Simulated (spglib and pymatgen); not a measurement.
## V$_{3}$Fe$_{3}$C in Fd-3m

```cif
data_C16Fe48V48
_chemical_formula_sum 'V48 Fe48 C16'
_space_group_name_H-M_alt 'Fd-3m :1'
_space_group_IT_number 227
_space_group_name_Hall 'F 4d 2 3 -1d'
_cell_length_a 10.72001
_cell_length_b 10.72001
_cell_length_c 10.72001
_cell_angle_alpha 90.000
_cell_angle_beta 90.000
_cell_angle_gamma 90.000
loop_
_atom_site_label
_atom_site_type_symbol
_atom_site_symmetry_multiplicity
_atom_site_Wyckoff_symbol
_atom_site_fract_x
_atom_site_fract_y
_atom_site_fract_z
_atom_site_occupancy
V1 V 48 f 0.00000 0.00000 0.30584 1
Fe1 Fe 16 c 0.12500 0.12500 0.12500 1
Fe2 Fe 32 e 0.32982 0.32982 0.32982 1
C1 C 16 d 0.62500 0.62500 0.62500 1
```

Q: Describe the stacking of atomic layers parallel to (110) and the surface mesh of an ideal cut.

A: Surface mesh 7.580 Å × 10.720 Å, angle 90.0°, area 81.26 Å². The stacking repeats (up to a lateral shift) every 3.790 Å. Layers (atoms within 0.1 Å grouped), per mesh:

| layer | height (Å) | atoms | gap to next (Å) |
|---|---|---|---|
| 1 | 0.00 | Fe2 | 0.26 |
| 2 | 0.26 | V4 | 0.42 |
| 3 | 0.68 | C2 Fe2 | 0.42 |
| 4 | 1.11 | V4 | 0.26 |
| 5 | 1.37 | Fe2 | 1.21 |
| 6 | 2.58 | V4 C2 Fe6 | 1.21 |

Coordinates from mp-1193313 of the Materials Project (computed, not measured). (spglib and pymatgen; tolerance 0.01 Å.)
